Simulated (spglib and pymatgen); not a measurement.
Film: NaLaS2, I4₁/amd, origin choice 1 (No. 141), a = b = 5.7934 Å, c = 12.1599 Å, α = β = γ = 90.00°.

Substrate: Si, Fd-3m, origin choice 1 (No. 227), a = b = c = 5.4437 Å, α = β = γ = 90.00°; face (001).

Q: Find a small coincidence cell for low-index faces of NaLaS2 on Si (001), and its misfit.

A: One answer among several that fit: lattice matching after Zur and McGill, cells up to 250 Å², about 3 % in length and 1 % in angle, strain as put on the film; geometry alone, chemistry at the interface ignored.

```csv
film face,film meshes,substrate meshes,area (Å²),side 1 (Å),side 2 (Å),angle (°),strain 1 (%),strain 2 (%)
(001),4,9,133.4,11.55,11.55,90.0,-0.3,-0.3
(100),none,–,–,–,–,–,–,–
(110),none,–,–,–,–,–,–,–
(101),6,16,237.1,10.89,22.44,76.0,-1.0,+2.1
```

Si: Structure: Materials Project mp-149, relaxed with DFT.

Coordinates from mp-675230 of the Materials Project (computed, not measured). Worked out with spglib and pymatgen to 0.01 Å.
